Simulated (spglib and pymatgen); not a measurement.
Space group I-42m (No. 121); a = b = 8.190 Å, c = 6.869 Å, α = β = γ = 90.00°

```json
[
 {"atom": "Tl", "site": "4c", "symmetry": "222.", "x": "0.0000", "y": "0.5000", "z": "0.0000"},
 {"atom": "Si", "site": "2a", "symmetry": "-42m", "x": "0.0000", "y": "0.0000", "z": "0.0000"},
 {"atom": "Hg", "site": "2b", "symmetry": "-42m", "x": "0.0000", "y": "0.0000", "z": "0.5000"},
 {"atom": "Se", "site": "8i", "symmetry": "..m", "x": "0.1595", "y": "0.1595", "z": "0.2042"}
]
```

### Question
Describe the stacking of atomic layers parallel to (110) and the surface mesh of an ideal cut.

### Answer
Surface mesh 6.733 Å × 6.733 Å, angle 118.7°, area 39.78 Å². The stacking repeats (up to a lateral shift) every 5.791 Å. Layers (atoms within 0.1 Å grouped), per mesh:

```csv
layer,height (Å),atoms,gap to next (Å)
1,0.00,Hg Se2 Si,1.85
2,1.85,Se,1.05
3,2.90,Tl2,1.05
4,3.94,Se,1.85
```

Structure: Materials Project mp-1079426, relaxed with DFT. (spglib and pymatgen; tolerance 0.01 Å.)
